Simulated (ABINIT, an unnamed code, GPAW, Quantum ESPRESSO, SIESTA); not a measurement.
One structure in several programs: Nb2CS (P1, 8 atoms in the cell)

Self-consistent single point.

```yaml
crystal:
  lattice:
    - [3.34360, 0.00000, 0.00000]
    - [-1.67180, 2.89564, 0.00000]
    - [0.00000, 0.00000, 11.58094]
  atoms:
    - { symbol: Nb, position: [0.65583, 0.33980, 0.91067] }
    - { symbol: Nb, position: [0.32728, 0.68051, 0.09625] }
    - { symbol: Nb, position: [0.33261, 0.66052, 0.40642] }
    - { symbol: Nb, position: [0.65711, 0.32986, 0.59613] }
    - { symbol: C, position: [0.00904, 0.01678, 0.99373] }
    - { symbol: C, position: [0.02013, 0.98942, 0.49783] }
    - { symbol: S, position: [0.34124, 0.66209, 0.74729] }
    - { symbol: S, position: [0.65677, 0.32102, 0.25169] }
```

Shared settings, as the unnamed code writes them: kpoints.mp_grid.grid = 4 4 1; scf.occupations.method = fermi_dirac; scf.occupations.width = 0.0037 Ry. Potentials and cutoffs stand in the table.

```tsv
code	model	pressure (GPa)	largest force (eV/Å)	cutoff
SIESTA	LDA PW92, numerical atomic orbitals DZP, PseudoDojo LDA standard norm-conserving potentials (rewritten from UPF to PSML)	-9.16	1.527	grid 400 Ry
ABINIT	LDA (PW92), norm-conserving pseudopotentials (PseudoDojo nc-sr-04 LDA standard)	-10.47	1.475	41 Ha
GPAW	LDA (Perdew-Wang 92), GPAW PAW datasets LDA (gpaw-data 1.0.1)	–	1.419	900 eV
unnamed code	LDA (PW92), PAW files made with PBE	-10.74	1.462	30.9 Ry
Quantum ESPRESSO	LDA (PZ), GBRV 1.5 ultrasoft (LDA) pseudopotentials	-10.87	1.464	40 Ry
```

Size of the force on each atom (eV/Å): Sizes of forces hide their directions.

```
code                Nb1    Nb2    Nb3    Nb4     C5     C6     S7     S8
----------------  -----  -----  -----  -----  -----  -----  -----  -----
SIESTA            0.939  0.478  0.759  1.048  1.253  1.527  0.395  0.584
ABINIT            0.721  0.430  0.856  1.079  1.207  1.475  0.388  0.578
GPAW              0.608  0.452  0.943  1.107  1.158  1.419  0.388  0.578
unnamed           0.696  0.432  0.869  1.084  1.195  1.462  0.388  0.578
Quantum ESPRESSO  0.697  0.433  0.873  1.086  1.197  1.464  0.389  0.579
```

A dash marks a value that a program does not give, or that is left out as unsure.

On the unnamed code's run: spin polarisation is off.

The spread over the programs that give each value: pressure within 1.71 GPa; largest force within 0.108 eV/Å.

SIESTA uses small atom-centred bases, whose incompleteness enters pressures, forces and empty levels differently from a plane-wave cutoff. The unnamed code's pressure is given at a fixed set of plane waves, as the other plane-wave codes print theirs; with its correction for the finite basis it is -10.66 GPa. The pressure of GPAW is left out: its cutoff lies under the one at which its stress was checked. The same LDA comes in different parametrisations, which differ slightly. In the pressure, SIESTA (by 1.58) lies more than 1 GPa from the median of the plane-wave programs. In the force vectors, SIESTA (by 0.337) and GPAW (by 0.144) lie more than 0.08 eV/Å from the median of the plane-wave programs.

On the base mesh (5 5 2) the same programs gave: the unnamed code pressure -11.18 GPa; Quantum ESPRESSO pressure -11.30 GPa; ABINIT pressure -10.91 GPa; SIESTA pressure -9.70 GPa.

The values differ from the base mesh's, so the mesh still matters here: the table compares the programs at equal settings.

The starting cell comes from a database of computed structures (which also holds hypothetical and non-ambient phases and stackings), without a prior relaxation at this level. Its atoms were displaced at random from the sites of space group no. 194.

Left out of this page: CP2K (on another mesh).

Keys are those of the unnamed code.
